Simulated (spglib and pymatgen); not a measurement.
Simulated powder pattern, Fe Kα, λ = 1.93735 Å (kinematic, ideal powder, no thermal factors, no anomalous dispersion; the 14 strongest lines at most, above 1 %, up to 2θ = 90°):

```json
[
 {"2θ (°)": "28.58", "I/Imax (%)": "15"},
 {"2θ (°)": "35.34", "I/Imax (%)": "15"},
 {"2θ (°)": "35.64", "I/Imax (%)": "45"},
 {"2θ (°)": "37.07", "I/Imax (%)": "24"},
 {"2θ (°)": "39.00", "I/Imax (%)": "100"},
 {"2θ (°)": "44.38", "I/Imax (%)": "91"},
 {"2θ (°)": "44.63", "I/Imax (%)": "63"},
 {"2θ (°)": "53.42", "I/Imax (%)": "60"},
 {"2θ (°)": "65.88", "I/Imax (%)": "32"},
 {"2θ (°)": "67.75", "I/Imax (%)": "15"},
 {"2θ (°)": "72.09", "I/Imax (%)": "32"},
 {"2θ (°)": "78.94", "I/Imax (%)": "20"},
 {"2θ (°)": "81.39", "I/Imax (%)": "14"},
 {"2θ (°)": "89.74", "I/Imax (%)": "15"}
]
```

### Question
Pick the candidate that matches the pattern.
A. Ge2Sb2Te5, P-3m1 (No. 164), a = b = 4.2648 Å, c = 17.9991 Å, α = β = 90.00°, γ = 120.00°
B. SmSbTe, P4/nmm, origin choice 1 (No. 129), a = b = 4.3100 Å, c = 9.4962 Å, α = β = γ = 90.00°
C. Sb2Te4Pb, R-3m, hexagonal axes (No. 166), a = b = 4.3863 Å, c = 43.1880 Å, α = β = 90.00°, γ = 120.00°
D. SmTeAs, Pnma (No. 62), a = 7.6828 Å, b = 4.1054 Å, c = 10.1149 Å, α = β = γ = 90.00°

### Answer
B, SmSbTe, P4/nmm, origin choice 1 (No. 129), a = b = 4.3100 Å, c = 9.4962 Å, α = β = γ = 90.00°

Other candidates: Ge2Sb2Te5, DFT-relaxed, Materials Project mp-3534; SmTeAs, DFT-relaxed, Materials Project mp-1208842; Sb2Te4Pb, DFT-relaxed, Materials Project mp-31507.

Structure: Materials Project mp-1019138, relaxed with DFT. Worked out with spglib and pymatgen to 0.01 Å.
